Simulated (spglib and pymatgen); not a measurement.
Space group Pbam (No. 55); a = 7.5042 Å, b = 8.5581 Å, c = 5.7629 Å, α = 90.00°, β = 90.00°, γ = 90.00°

```
atom  site  symmetry       x       y       z
----  ----  --------  ------  ------  ------
Mn      4f       ..2  0.0000  0.5000  0.2586
Mn      4h       ..m  0.4068  0.3499  0.5000
Bi      4g       ..m  0.1540  0.1659  0.0000
O       4g       ..m  0.1556  0.4448  0.0000
O       4h       ..m  0.1479  0.4299  0.5000
O       8i         1  0.3896  0.2013  0.2533
O       4e       ..2  0.0000  0.0000  0.2836
```

Primitive lattice vectors (Å):
```
7.5042  0.0000  0.0000
0.0000  8.5581  0.0000
0.0000  0.0000  5.7629
```

Problem. Compute the reciprocal basis b1, b2, b3 (a_i·b_j = 2π δ_ij).

Solution. rows in 1/Å:
```
0.8373  0.0000  0.0000
0.0000  0.7342  0.0000
0.0000  0.0000  1.0903
```

Zone volume 0.6702 Å⁻³.

Problem. How many irreducible k-points remain of a Γ-centred 6×4×6 mesh, with time reversal?

Solution. 48 of 144.

Coordinates from mp-504697 of the Materials Project (computed, not measured). Analysis: spglib and pymatgen, 0.01 Å.
